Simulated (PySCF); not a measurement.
Computed shifts of a molecule C3H5NOSi, PBE/pcSseg-1 (PySCF), GIAO, gas phase, atoms alike by connectivity averaged where their shifts nearly agree, in ppm (number of nuclei): ¹⁵N: 306.3 (1). ¹³C: 244.1 (1), 117.8 (1), -2.0 (1). ²⁹Si: -53.9 (1). ¹H: 12.57 (1), 4.87 (2), 1.95 (2). References: ¹⁵N against NH3 (σ = 267.0 ppm); ¹³C against TMS (σ = 182.0 ppm); ²⁹Si against TMS (σ = 335.4 ppm); ¹⁷O against H2O (σ = 334.3 ppm); ¹H against TMS (σ = 31.49 ppm), references at their B3LYP-D3(BJ)/def2-TZVP geometries, non-relativistic. Coordinates come from a B3LYP-D3(BJ)/def2-SVP optimisation. The values are those of a single conformer.

Task: Identify the compound among the candidates.
A. C=C=C1N[SiH2]O1
B. N#CC[SiH2]C=O
C. O[Si@@H]1C=CC=N1
D. C1=CO[SiH2]C=N1

Result: B, N#CC[SiH2]C=O
